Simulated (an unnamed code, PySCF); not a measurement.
Bond stretch in SiH, doublet.

Methods: UMP2 = MP2 on UHF/cc-pVTZ, frozen core (unnamed code); UKS-B3LYP/6-31G* = unrestricted B3LYP/6-31G*, spherical d (PySCF); NEVPT4(SD) = FIC NEVPT4(SD) on CASSCF(5,5)/cc-pVTZ, frozen core (unnamed code).

Total energies in hartree (comparable only within one method and basis):

```
R / Å        UMP2  UKS-B3LYP/6-31G*  NEVPT4(SD)
-----  ----------  ----------------  ----------
1.15   -289.44391        -289.90976  -289.47052
1.22   -289.47447        -289.94110  -289.50071
1.28   -289.49255        -289.95966  -289.51843
1.38   -289.51057        -289.97814  -289.53586
1.45   -289.51665        -289.98438  -289.54156
1.48   -289.51803        -289.98578  -289.54278
1.53   -289.51901        -289.98678  -289.54351
1.59   -289.51823        -289.98615  -289.54263
1.61   -289.51745        -289.98559  -289.54199
1.70   -289.51226        -289.98131  -289.53747
1.78   -289.50591        -289.97577  -289.53182
1.91   -289.49352        -289.96473  -289.52076
2.07   -289.47610        -289.94957  -289.50594
2.31   -289.44561        -289.92665  -289.48451
2.52   -289.43092        -289.90877  -289.46849
2.77   -289.42180        -289.89360  -289.45381
3.02   -289.41724        -289.88419  -289.44396
3.40   -289.41420        -289.87640  -289.43617
3.78   -289.41307        -289.87282  -289.43317
4.17   -289.41263        -289.87123  -289.43204
4.62   -289.41244        -289.87049  -289.42985
5.29   -289.41236        -289.87015           —
6.11   -289.41233        -289.87007           —
```

A dash means that the run gave no value there, or that the column was ended at a point which the program doubted or which failed a test of continuity chosen for this set; such a test can also cut sound points.

The unrestricted determinant behind UMP2 is spin-contaminated at 1.15 to 1.28, 2.31 to 6.11 Å (<S²> up to 1.8, against 0.75 for a pure doublet). The unrestricted determinant behind UKS-B3LYP/6-31G* is spin-contaminated at 2.52 to 6.11 Å (<S²> up to 1.8, against 0.75 for a pure doublet).
